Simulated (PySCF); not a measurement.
Gas-phase reaction: PH = P + H

Method: PySCF energies plus ideal-gas RRHO corrections (1 bar). Table values come from the NASA 1993 polynomials. † marks an energy on the PBE0/def2-TZVP geometry and frequencies; other levels use their own. CCSD(T) freezes the core. 6-31G* has spherical d functions here. Open shells (unrestricted): PH (multiplicity 3), P (multiplicity 4), H (multiplicity 2). B3LYP is the form with VWN-RPA correlation. CCSD(T) isn't extrapolated to the basis-set limit; its ΔH°(298 K) is 263.0 kJ in def2-SVP and 285.4 kJ in def2-TZVPP. The harmonic model lacks anharmonicity and excited electronic states, which grow with temperature; levels with a mode under 35 cm⁻¹ are left out. The table's entry may be an old estimate for PH (not checked at source).

ΔH° and ΔS° at 298 K: table 298 kJ, 82 J/K; B3LYP/6-31G* 302 kJ, 82 J/K; BLYP/def2-TZVP† 310 kJ, 82 J/K; CCSD(T)/def2-SVP† 263 kJ, 82 J/K.

Question: With the heat capacities included, give log10 K at 600, 800, 1400, 1800, 2000 K for each.

Answer: 
```json
[
 {"T (K)": "600", "table": "-21.6", "B3LYP/6-31G*": "-21.9", "BLYP/def2-TZVP†": "-22.6", "CCSD(T)/def2-SVP†": "-18.5"},
 {"T (K)": "800", "table": "-15.0", "B3LYP/6-31G*": "-15.2", "BLYP/def2-TZVP†": "-15.7", "CCSD(T)/def2-SVP†": "-12.7"},
 {"T (K)": "1400", "table": "-6.4", "B3LYP/6-31G*": "-6.5", "BLYP/def2-TZVP†": "-6.8", "CCSD(T)/def2-SVP†": "-5.1"},
 {"T (K)": "1800", "table": "-3.9", "B3LYP/6-31G*": "-3.9", "BLYP/def2-TZVP†": "-4.2", "CCSD(T)/def2-SVP†": "-2.8"},
 {"T (K)": "2000", "table": "-3.0", "B3LYP/6-31G*": "-3.0", "BLYP/def2-TZVP†": "-3.2", "CCSD(T)/def2-SVP†": "-2.0"}
]
```
Ten kJ in ΔG° is worth 0.87 decades in K at 600 K and 0.26 at 2000 K. Holding ΔH° and ΔS° at their 298 K values would give -3.5 (table), -3.6 (B3LYP/6-31G*), -3.8 (BLYP/def2-TZVP†) at 2000 K.
